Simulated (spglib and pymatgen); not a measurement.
# SrI₂ in Pnma

Space group Pnma (No. 62); a = 12.5362 Å, b = 5.0155 Å, c = 8.5010 Å, α = 90.00°, β = 90.00°, γ = 90.00°

| atom | site | symmetry | x | y | z |
|---|---|---|---|---|---|
| Sr | 4c | .m. | 0.1702 | 0.2500 | 0.1319 |
| I | 4c | .m. | 0.3918 | 0.2500 | 0.3770 |
| I | 4c | .m. | 0.1225 | 0.7500 | 0.3806 |

The cell is strained by +2 % along [100]; perpendicular directions and fractional coordinates are kept.

Problem. Give the symmetry of the changed crystal and its independent sites.

Solution. Orthorhombic, point group mmm (order 8, from 8), Pearson symbol oP12. Geometry alone; nothing is said of energy. Sites in one of the equivalent settings:

Space group Pnma (No. 62); a = 12.787 Å, b = 5.015 Å, c = 8.501 Å, α = 90.00°, β = 90.00°, γ = 90.00°

| atom | site | symmetry | x | y | z |
|---|---|---|---|---|---|
| Sr | 4c | .m. | 0.1702 | 0.2500 | 0.1319 |
| I | 4c | .m. | 0.3918 | 0.2500 | 0.3770 |
| I | 4c | .m. | 0.1225 | 0.7500 | 0.3806 |

Coordinates from mp-568284 of the Materials Project (computed, not measured). (spglib and pymatgen; tolerance 0.01 Å.)
